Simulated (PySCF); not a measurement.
Zn(Cl)(GeH3) (ClGeH₃Zn), SMILES [Cl][Zn][GeH3].

Geometry optimised at B3LYP-D3(BJ)/def2-SVP. The structure was generated by enumeration; whether it is a known compound was not checked.

Two levels are set side by side: PBE/def2-TZVPD (PySCF) and M06-2X/def2-TZVPD (PySCF). Same geometry, gas phase. Differences are taken from unrounded values.

```json
[
 {"quantity": "orbital gap (eV)", "M06-2X": "8.45", "PBE": "5.41", "PBE minus M06-2X": "-3.04"},
 {"quantity": "highest occupied level (eV)", "M06-2X": "-9.12", "PBE": "-7.27", "PBE minus M06-2X": "1.85"},
 {"quantity": "lowest empty level (eV)", "M06-2X": "-0.67", "PBE": "-1.86", "PBE minus M06-2X": "-1.19"},
 {"quantity": "dipole moment (D)", "M06-2X": "2.15", "PBE": "2.17", "PBE minus M06-2X": "0.03"},
 {"quantity": "mean polarisability (bohr³)", "M06-2X": "76.0", "PBE": "81.3", "PBE minus M06-2X": "5.3"}
]
```

Without exact exchange PBE keeps part of each electron's self-repulsion, which lifts occupied levels and narrows the gap. PBE's more diffuse valence density responds more strongly to a field. Differences between two approximate levels are no errors against the true value.

Rough cost on one machine, each run with all the roots and properties that it gave: M06-2X against PBE about 3 times.
